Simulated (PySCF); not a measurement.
Gas-phase reaction: MoO₃ + H₂O₂ → MoO₂(OH)₂ + O

Method: PySCF energies (xtb for GFN2) plus ideal-gas RRHO corrections (1 bar). † marks an energy on the PBE0/def2-TZVP geometry and frequencies; other levels use their own. MP2 freezes the core. Open shells (unrestricted): O (multiplicity 3); the rest are closed-shell singlets. GFN2 has no spin-polarisation term. Spin-orbit splitting is ignored; it lowers the true energy and changes the entropy of O. B3LYP is the form with VWN-RPA correlation. Mo: scalar-relativistic def2 core potential, no spin-orbit coupling. MP2 isn't extrapolated to the basis-set limit. Strong static correlation: MoO₃. Warning, point group unlike the PBE0 one: H₂O₂, MoO₂(OH)₂ (GFN2-xTB).

```
level               ΔH°(298 K), kJ
------------------  --------------
B3LYP/def2-TZVP†              -147
GFN2-xTB                         ?
M06-2X/def2-TZVP†             -169
MP2/def2-TZVPP†                  ?
PBE/def2-SVP                     ?
PBE0/def2-QZVP†               -156
LDA/def2-TZVP†                 -49
ωB97M-V/def2-TZVP†            -161
ωB97X-V/def2-TZVP†               ?
```

### Question
What belongs in the gaps?

### Answer

- GFN2-xTB, ΔH°(298 K), kJ: 170
- MP2/def2-TZVPP†, ΔH°(298 K), kJ: -111
- PBE/def2-SVP, ΔH°(298 K), kJ: -96
- ωB97X-V/def2-TZVP†, ΔH°(298 K), kJ: -160
